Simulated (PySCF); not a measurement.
Gas-phase reaction: 2 SnHCl₃ = SnCl₂ + 2 Cl + SnH₂Cl₂

Method: PySCF energies plus ideal-gas RRHO corrections (1 bar). † marks an energy on the PBE0/def2-TZVP geometry and frequencies; other levels use their own. MP2 and CCSD(T) freeze the core. Open shells (unrestricted): Cl (multiplicity 2); the rest are closed-shell singlets. Spin-orbit splitting is ignored; it lowers the true energy and changes the entropy of Cl. B3LYP is the form with VWN-RPA correlation. Sn: scalar-relativistic def2 core potential, no spin-orbit coupling. SnHCl₃, SnH₂Cl₂: computed as isolated molecules; such fragments, hydroxides, amides, oligomers or adducts are transient or little studied in the gas. MP2 isn't extrapolated to the basis-set limit. CCSD(T) isn't extrapolated to the basis-set limit.

```csv
level,"ΔH°(298 K), kJ"
B3LYP/def2-TZVP†,…
CCSD(T)/def2-TZVPP†,…
HF/def2-TZVP†,389
MP2/def2-SVP†,528
MP2/def2-TZVPP†,552
PBE/def2-SVP,525
PBE0/def2-QZVP†,…
PBE0/def2-SVP†,520
PBE0/def2-TZVP,531
r2SCAN/def2-TZVP†,…
ωB97M-V/def2-TZVP†,546
```

Complete the blanks.


- B3LYP/def2-TZVP†, ΔH°(298 K), kJ: 479
- CCSD(T)/def2-TZVPP†, ΔH°(298 K), kJ: 521
- PBE0/def2-QZVP†, ΔH°(298 K), kJ: 532
- r2SCAN/def2-TZVP†, ΔH°(298 K), kJ: 544
